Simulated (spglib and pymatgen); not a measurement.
Space group Imm2 (No. 44); a = 4.334 Å, b = 20.613 Å, c = 7.548 Å, α = 90.00°, β = 90.00°, γ = 90.00°

```json
[
 {"atom": "Tm", "site": "2b", "symmetry": "mm2", "x": "0.5000", "y": "0.0000", "z": "0.0331"},
 {"atom": "Tm", "site": "4d", "symmetry": "m..", "x": "0.0000", "y": "0.1670", "z": "0.5346"},
 {"atom": "Tm", "site": "2a", "symmetry": "mm2", "x": "0.0000", "y": "0.0000", "z": "0.4509"},
 {"atom": "Tm", "site": "4d", "symmetry": "m..", "x": "0.0000", "y": "0.3332", "z": "0.4586"},
 {"atom": "Ge", "site": "4d", "symmetry": "m..", "x": "0.0000", "y": "0.0927", "z": "0.1542"},
 {"atom": "Ge", "site": "4d", "symmetry": "m..", "x": "0.5000", "y": "0.2369", "z": "0.3399"},
 {"atom": "Ge", "site": "4d", "symmetry": "m..", "x": "0.0000", "y": "0.4348", "z": "0.1520"},
 {"atom": "Pd", "site": "4d", "symmetry": "m..", "x": "0.0000", "y": "0.0726", "z": "0.8222"},
 {"atom": "Pd", "site": "4d", "symmetry": "m..", "x": "0.0000", "y": "0.2320", "z": "0.1682"},
 {"atom": "Pd", "site": "4d", "symmetry": "m..", "x": "0.5000", "y": "0.1051", "z": "0.3269"}
]
```

### Question
List all atoms of the conventional cell.

### Answer
36 atoms, in fractional coordinates:

| atom | x | y | z |
|---|---|---|---|
| Tm | 0.0000 | 0.5000 | 0.5331 |
| Tm | 0.5000 | 0.0000 | 0.0331 |
| Tm | 0.0000 | 0.1670 | 0.5346 |
| Tm | 0.0000 | 0.8330 | 0.5346 |
| Tm | 0.5000 | 0.3330 | 0.0346 |
| Tm | 0.5000 | 0.6670 | 0.0346 |
| Tm | 0.0000 | 0.0000 | 0.4509 |
| Tm | 0.5000 | 0.5000 | 0.9509 |
| Tm | 0.0000 | 0.3332 | 0.4586 |
| Tm | 0.0000 | 0.6668 | 0.4586 |
| Tm | 0.5000 | 0.1668 | 0.9586 |
| Tm | 0.5000 | 0.8332 | 0.9586 |
| Ge | 0.0000 | 0.0927 | 0.1542 |
| Ge | 0.0000 | 0.9073 | 0.1542 |
| Ge | 0.5000 | 0.4073 | 0.6542 |
| Ge | 0.5000 | 0.5927 | 0.6542 |
| Ge | 0.0000 | 0.2631 | 0.8399 |
| Ge | 0.0000 | 0.7369 | 0.8399 |
| Ge | 0.5000 | 0.2369 | 0.3399 |
| Ge | 0.5000 | 0.7631 | 0.3399 |
| Ge | 0.0000 | 0.4348 | 0.1520 |
| Ge | 0.0000 | 0.5652 | 0.1520 |
| Ge | 0.5000 | 0.0652 | 0.6520 |
| Ge | 0.5000 | 0.9348 | 0.6520 |
| Pd | 0.0000 | 0.0726 | 0.8222 |
| Pd | 0.0000 | 0.9274 | 0.8222 |
| Pd | 0.5000 | 0.4274 | 0.3222 |
| Pd | 0.5000 | 0.5726 | 0.3222 |
| Pd | 0.0000 | 0.2320 | 0.1682 |
| Pd | 0.0000 | 0.7680 | 0.1682 |
| Pd | 0.5000 | 0.2680 | 0.6682 |
| Pd | 0.5000 | 0.7320 | 0.6682 |
| Pd | 0.0000 | 0.3949 | 0.8269 |
| Pd | 0.0000 | 0.6051 | 0.8269 |
| Pd | 0.5000 | 0.1051 | 0.3269 |
| Pd | 0.5000 | 0.8949 | 0.3269 |

Coordinates from mp-980202 of the Materials Project (computed, not measured). (spglib and pymatgen; tolerance 0.01 Å.)
